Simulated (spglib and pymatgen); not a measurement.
Space group C2/c (No. 15); a = 13.5726 Å, b = 10.4725 Å, c = 6.8445 Å, α = 90.00°, β = 90.56°, γ = 90.00°

```json
[
 {"atom": "Sr", "site": "8f", "symmetry": "1", "x": "0.1224", "y": "0.1294", "z": "0.0383"},
 {"atom": "Sr", "site": "4e", "symmetry": "2", "x": "0.0000", "y": "0.5982", "z": "0.2500"},
 {"atom": "Al", "site": "8f", "symmetry": "1", "x": "0.2049", "y": "0.3767", "z": "0.4186"},
 {"atom": "As", "site": "8f", "symmetry": "1", "x": "0.1168", "y": "0.1758", "z": "0.5244"},
 {"atom": "As", "site": "8f", "symmetry": "1", "x": "0.1593", "y": "0.4183", "z": "0.0749"}
]
```

### Question
List the strongest reflections for Cu Kα radiation (λ = 1.54184 Å).

### Answer
Simulated powder pattern, Cu Kα, λ = 1.54184 Å (kinematic, ideal powder, no thermal factors, no anomalous dispersion; the 30 strongest lines at most, above 1 %, up to 2θ = 90°):

```csv
2θ (°),I/Imax (%),hkl
24.98,29,(-3 1 1)
25.05,53,(-2 2 1)
25.18,35,(221)+(311)
26.04,100,(002)
26.27,87,(400)
26.36,54,(130)
28.15,30,(-1 1 2)
28.27,35,(112)
29.34,78,(202)
29.44,50,(-1 3 1)
29.50,32,(131)
32.39,33,(330)
34.12,79,(510)
34.25,75,(040)
34.94,91,(-3 3 1)
37.13,78,(-4 0 2)
37.34,71,(-1 3 2)
37.51,53,(402)
42.17,42,(530)
43.26,19,(023)
44.40,35,(531)
45.71,19,(242)
48.17,37,(133)
50.05,22,(-5 3 2)
51.40,20,(-4 4 2)
51.69,22,(442)+(622)
55.24,25,(-2 0 4)
55.39,22,(712)+(352)
56.07,21,(261)
68.81,20,(643)+(-1 7 2)
```

Coordinates from mp-1189305 of the Materials Project (computed, not measured). By spglib and pymatgen, symprec 0.01 Å.
